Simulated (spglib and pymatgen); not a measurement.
ErAlSi: one structure

Input:

```xyz
6
Lattice="1.9782 -5.0934 0.0000 1.9782 5.0934 0.0000 0.0000 0.0000 5.6439" Properties=species:S:1:pos:R:3 pbc="T T T"
Er     1.9782    -1.9896     1.4110
Er     1.9782     1.9896     4.2329
Al     0.0000     0.0000     0.0000
Al     0.0000     0.0000     2.8219
Si     1.9782     1.0146     1.4110
Si     1.9782    -1.0146     4.2329
```

### Question
Find the space group, the conventional cell and the occupied Wyckoff positions.

### Answer
Orthorhombic, point group mmm, Pearson symbol oS12; the primitive cell holds 6 atoms. Sites, in one of the equivalent choices of origin:

Space group Cmcm (No. 63); a = 3.956 Å, b = 10.187 Å, c = 5.644 Å, α = 90.00°, β = 90.00°, γ = 90.00°

```csv
atom,site,symmetry,x,y,z
Er,4c,m2m,0.0000,0.6953,0.2500
Al,4a,2/m..,0.0000,0.0000,0.0000
Si,4c,m2m,0.0000,0.4004,0.2500
```

The structure is the DFT-relaxed one (GGA, GGA+U or r2SCAN) of Materials Project entry mp-1206326. Analysis: spglib and pymatgen, 0.01 Å.
